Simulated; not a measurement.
DFT, PBE, plane waves, the program's default PAW files, spin-polarised: Yb(FeGe)2, supercell, atoms displaced (from the phase in space group 139, mp-20510) (Fe4Ge4Yb2), 10 atoms, spin-polarised from a ferromagnetic start (4 μB on Fe, 1 μB on Yb). Basis and mesh were picked for this test and aren't claimed converged.

| Item | Result |
|---|---|
| cell | 6.02, 6.02, 12.04 Å; 142.3, 142.3, 54.4° |
| distance to the nearest atom | 2.28 to 2.99 Å |
| task | single point |
| k mesh | 4×4×4 |
| hamiltonian.xc | pbe |
| kind of files | paw |
| scf.occupations.method | gaussian |
| scf.occupations.width | 0.05 eV |
| output.forces | true |
| magnetization.spin_polarized | true |
| binding of workers (--pin) | off |
| k-point pools (--kpoint-pools) | 1 |
| memory maximum (--max-ram) | 8GiB |
| accuracy | medium (default) |
| basis.precision | auto (default) |
| basis.xc_grid | 2 (default) |
| scf.eigensolver.kind | auto (default) |
| scf.convergence.dr2_threshold | 1e-07 (default) |
| scf.lower_state_search | light (default) |
| k-points after symmetry (for each spin) | 36 |
| bands at the start | 112 |
| electrons | 168 |
| plane waves at Γ | 3147 |
| cutoff (eV) | 420 |
| FFT grid | 40×45×40 |
| symmetry operations | 1 |

One run each.

All on 4 threads. The settings tried:
- scf.mixing.algorithm = broyden, scf.mixing.preconditioner = none
- scf.mixing.algorithm = auto (default), scf.mixing.preconditioner = ldos
- scf.mixing.algorithm = auto (default), scf.mixing.preconditioner = local_kerker
- scf.mixing.algorithm = auto (default), scf.mixing.preconditioner = kerker_dos
- scf.mixing.algorithm = auto (default), scf.mixing.preconditioner = auto (default)
- scf.mixing.algorithm = broyden, scf.mixing.preconditioner = auto (default)
- scf.mixing.algorithm = auto (default), scf.mixing.preconditioner = resta
- scf.mixing.algorithm = auto (default), scf.mixing.preconditioner = none
- scf.mixing.algorithm = broyden, scf.mixing.preconditioner = kerker
- scf.mixing.algorithm = anderson, scf.mixing.preconditioner = auto (default)
- scf.mixing.algorithm = msr1, scf.mixing.preconditioner = auto (default)
- scf.mixing.algorithm = auto (default), scf.mixing.preconditioner = kerker

Q: Name the extremes by SCF iterations (all cycles of the run, searches included): fewest, most, and any that don't converge.

A: Fewest SCF iterations (all cycles of the run, searches included): scf.mixing.algorithm = auto (default), scf.mixing.preconditioner = ldos (21). Most among those that reach the base run's result: scf.mixing.algorithm = auto (default), scf.mixing.preconditioner = kerker_dos (35); scf.mixing.algorithm = auto (default), scf.mixing.preconditioner = resta (34); scf.mixing.algorithm = auto (default), scf.mixing.preconditioner = none (34). All converged.

```tsv
setting	SCF iterations (all cycles of the run, searches included)	applications of H to a band	end
scf.mixing.algorithm = auto (default), scf.mixing.preconditioner = ldos	21	372590	converged
scf.mixing.algorithm = auto (default), scf.mixing.preconditioner = local_kerker	25	433260	converged
scf.mixing.algorithm = auto (default), scf.mixing.preconditioner = auto (default)	27	449902	converged
scf.mixing.algorithm = msr1, scf.mixing.preconditioner = auto (default)	27	449902	converged
scf.mixing.algorithm = auto (default), scf.mixing.preconditioner = kerker	27	449902	converged
scf.mixing.algorithm = broyden, scf.mixing.preconditioner = none	27	458825	converged
scf.mixing.algorithm = broyden, scf.mixing.preconditioner = auto (default)	28	430616	converged
scf.mixing.algorithm = broyden, scf.mixing.preconditioner = kerker	28	430616	converged
scf.mixing.algorithm = anderson, scf.mixing.preconditioner = auto (default)	29	444494	converged
scf.mixing.algorithm = auto (default), scf.mixing.preconditioner = none	34	540487	converged
scf.mixing.algorithm = auto (default), scf.mixing.preconditioner = resta	34	540487	converged
scf.mixing.algorithm = auto (default), scf.mixing.preconditioner = kerker_dos	35	539079	converged
```

14 planned settings were not run, for want of time.

Keys are those of the program.
